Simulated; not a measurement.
Several settings converged on Mg2NF (Imm2, 8 atoms in the cell)

```yaml
crystal:
  lattice:
    - [-2.09356, 2.09356, 5.04546]
    - [2.09356, -2.09356, 5.04546]
    - [2.09356, 2.09356, -5.04546]
  atoms:
    - { symbol: Mg, position: [0.21732, 0.21732, 0.00000] }
    - { symbol: Mg, position: [0.96236, 0.46236, 0.50000] }
    - { symbol: Mg, position: [0.53764, 0.03764, 0.50000] }
    - { symbol: Mg, position: [0.78764, 0.78764, 0.00000] }
    - { symbol: N, position: [0.00000, 0.00000, 0.00000] }
    - { symbol: N, position: [0.75000, 0.25000, 0.50000] }
    - { symbol: F, position: [0.50000, 0.50000, 0.00000] }
    - { symbol: F, position: [0.25000, 0.75000, 0.50000] }
```

Base method: LDA (PW92), default PAW files made with PBE (plane waves).

Base settings: basis.ecutwfc = 420 eV; kpoints.mp_grid.grid = 5 5 5; hamiltonian.xc = lda; hamiltonian.pseudopotentials = {kind: paw} (the program's default PAW files); scf.occupations.method = fermi_dirac; scf.occupations.width = 0.02 eV.

The count of work is k-points × plane waves × bands × iterations; it is no time. Core times come from one kind of shared machine, to one figure; runs under 30 s give none.

**The cutoff for other potential files**

Level: DFT, LDA (PW92), plane waves, harder PAW files (source: dft) made with PBE.

In this ladder: hamiltonian.pseudopotentials = {kind: paw, source: dft}.

The second cell is the first with its lattice scaled by 0.98.

The mesh stays at the base's, so the ladder's end is converged at best in this setting alone.

The first pressure column holds the program's estimate of the finite-basis (Pulay) stress, which hides part of the cutoff error; the other is without it.

Only quantities that move along the ladder and can be compared are tabulated.

```tsv
basis.ecutwfc	free energy less the last step's (meV/atom)	energy of the compressed cell less the first (meV/atom)	pressure (GPa)	pressure without the Pulay estimate (GPa)	gap on the mesh (eV)	count of work / last	core time / last (rough)
470 eV	988.86	-7.68	-5.42	-61.52	2.009	0.12	–
580 eV	242.38	-6.65	-5.20	-23.02	2.090	0.15	–
735 eV	28.10	-7.05	-5.18	-8.15	2.110	0.21	–
890 eV	2.62	-6.97	-5.20	-5.53	2.112	0.28	–
1050 eV	0.52	-6.96	-5.19	-5.22	2.112	0.35	0.5
1260 eV	0.26	-6.96	-5.19	-5.20	2.112	0.46	0.5
1575 eV	0.12	-6.96	-5.19	-5.20	2.112	0.65	0.6
2100 eV	0.00	-6.96	-5.19	-5.20	2.112	1.0	1
```

Coarsest basis.ecutwfc that holds the energy of the compressed cell less the first within 0.5 meV/atom of the last step, with all finer ones: 580 eV, at 0.15 of the last step's count of work; the step before is off by 0.71 meV/atom.

Coarsest basis.ecutwfc that holds the free energy within 1 meV/atom of the last step, with all finer ones: 1050 eV, at 0.35 of the last step's count of work; the step before is off by 2.6 meV/atom.

Coarsest basis.ecutwfc that holds the pressure within 0.1 GPa of the last step, with all finer ones: 580 eV, at 0.15 of the last step's count of work; the step before is off by 0.23 GPa.

The energy difference between the two cells stays within 1 meV/atom of the last step's from 470 eV on, the total only from 1050 eV on: much of the error is common to both cells and cancels.

At the lowest cutoff the pressure without the Pulay estimate lies 56.3 GPa under the last step's, the usual sign of Pulay stress in an incomplete plane-wave basis.

**The density cutoff**

The second cell is the first with its lattice scaled by 0.98.

The mesh stays at the base's, so the ladder's end is converged at best in this setting alone.

Only quantities that move along the ladder and can be compared are tabulated.

| basis.ecutrho_ratio | free energy less the last step's (meV/atom) | energy of the compressed cell less the first (meV/atom) | pressure (GPa) |
|---|---|---|---|
| 2 | -1.16 | -6.99 | -4.99 |
| 3 | 0.06 | -7.57 | -5.33 |
| 4 | 0.00 | -7.56 | -5.32 |
| 5 | 0.00 | -7.56 | -5.32 |
| 6 | 0.00 | -7.56 | -5.32 |
| 8 | 0.00 | -7.56 | -5.32 |
| 10 | 0.00 | -7.56 | -5.32 |
| 12 | 0.00 | -7.56 | -5.32 |
| 16 | 0.00 | -7.56 | -5.32 |

Coarsest basis.ecutrho_ratio that holds the free energy within 1 meV/atom of the last step, with all finer ones: 3; the step before is off by 1.2 meV/atom.

Coarsest basis.ecutrho_ratio that holds the energy of the compressed cell less the first within 0.2 meV/atom of the last step, with all finer ones: 3; the step before is off by 0.58 meV/atom.

Coarsest basis.ecutrho_ratio that holds the pressure within 0.05 GPa of the last step, with all finer ones: 3; the step before is off by 0.33 GPa.

The energy difference between the two cells stays within 1 meV/atom of the last step's from 2 on, the total only from 3 on: much of the error is common to both cells and cancels.

**The relaxed cell against the cutoff**

On Mg₂NF (I4_1/amd, 8 atoms in the cell): atoms on their sites.

In this ladder: relax = cell and atoms.

The mesh stays at the base's, so the ladder's end is converged at best in this setting alone.

Only quantities that move along the ladder and can be compared are tabulated.

| basis.ecutwfc | relaxed volume (Å³/atom) | relaxation steps | core time / last (rough) |
|---|---|---|---|
| 210 eV | 10.095 | 50 | 1 |
| 250 eV | 10.716 | 24 | 0.8 |
| 295 eV | 10.578 | 21 | 0.9 |
| 355 eV | 10.537 | 13 | 0.5 |
| 420 eV | 10.549 | 8 | 0.5 |
| 505 eV | 10.549 | 8 | 0.5 |
| 630 eV | 10.547 | 5 | – |
| 840 eV | 10.549 | 8 | 1 |

Coarsest basis.ecutwfc that holds the relaxed volume within 0.021 Å³/atom of the last step, with all finer ones: 355 eV; the step before is off by 0.029 Å³/atom.

At the lowest cutoff the cell relaxes to a volume 4.3 % smaller than at the highest. The program relaxes on a stress corrected for the finite basis.

On the base run: the starting cell comes from a database of computed structures (which also holds hypothetical and non-ambient phases and stackings), without a prior relaxation at this level. Its lattice was rescaled by up to half a per cent. One atom was moved a little off its site on purpose.

Keys are those of the program.
